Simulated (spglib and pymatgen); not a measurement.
Film: Ho(CuGe)2, I4/mmm (No. 139), a = b = 4.0039 Å, c = 10.2754 Å, α = β = γ = 90.00°.

Substrate: Cu, Fm-3m (No. 225), a = b = c = 3.5774 Å, α = β = γ = 90.00°; face (110).

Task: Find a small coincidence cell for low-index faces of Ho(CuGe)2 on Cu (110), and its misfit.

Result: This is not unique; one that fits is lattice matching after Zur and McGill, cells up to 250 Å², about 3 % in length and 1 % in angle, strain as put on the film; geometry alone, chemistry at the interface ignored.

| film face | film meshes | substrate meshes | area (Å²) | side 1 (Å) | side 2 (Å) | angle (°) | strain 1 (%) | strain 2 (%) |
|---|---|---|---|---|---|---|---|---|
| (001) | 13 | 22 | 199.1 | 8.76 | 22.77 | 86.3 | -2.1 | -2.5 |
| (100) | 6 | 26 | 235.3 | 10.73 | 22.05 | 83.8 | -2.7 | -2.0 |
| (110) | 5 | 16 | 144.8 | 10.12 | 15.18 | 70.5 | -1.5 | +0.8 |
| (101) | 8 | 19 | 171.9 | 11.03 | 15.59 | 90.0 | -0.0 | -2.6 |

Cu: The structure is the DFT-relaxed one (GGA, GGA+U or r2SCAN) of Materials Project entry mp-30.

Structure: Materials Project mp-4539, relaxed with DFT. Worked out with spglib and pymatgen to 0.01 Å.
